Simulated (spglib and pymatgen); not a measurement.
A powder of Ca₂HN is cubic.

Simulated powder pattern, Cu Kα, λ = 1.54184 Å (kinematic, ideal powder, no thermal factors, no anomalous dispersion; the 18 strongest lines at most, above 1 %, up to 2θ = 90°):

```
2θ (°)  I/Imax (%)
------  ----------
15.21           34
30.70           96
35.60          100
38.91          3.0
46.79           16
51.23           57
53.76          4.7
60.91           30
63.93           16
66.15          8.6
71.89          6.3
75.37          6.3
77.44          3.7
82.87          2.2
83.55          9.3
86.24           16
88.25          3.6
```

Problem. Assign Miller indices and find the cell.

Solution. With 1/d² = (h² + k² + l²)/a², the values of sin²θ stand in the ratios 3 : 12 : 16 : 19 : 27 : 32 : 35 : 44 : 48 : 51 : 59 : 64 : 67 : 75 : 76 : 80 : 83. Centring F, a = b = c = 10.088 Å, α = β = γ = 90.00°. Lines: 15.21° (111), 30.70° (222), 35.60° (400), 38.91° (331), 46.79° (511)+(333), 51.23° (440), 53.76° (531), 60.91° (622), 63.93° (444), 66.15° (551)+(711), 71.89° (731)+(553), 75.37° (800), 77.44° (733), 82.87° (555), 83.55° (662), 86.24° (840), 88.25° (911)+(753). The structure behind the pattern has space group Fd-3m, origin choice 1 (No. 227); the lines alone need not fix it.

Structure: Materials Project mp-24119, relaxed with DFT. Analysis: spglib and pymatgen, 0.01 Å.
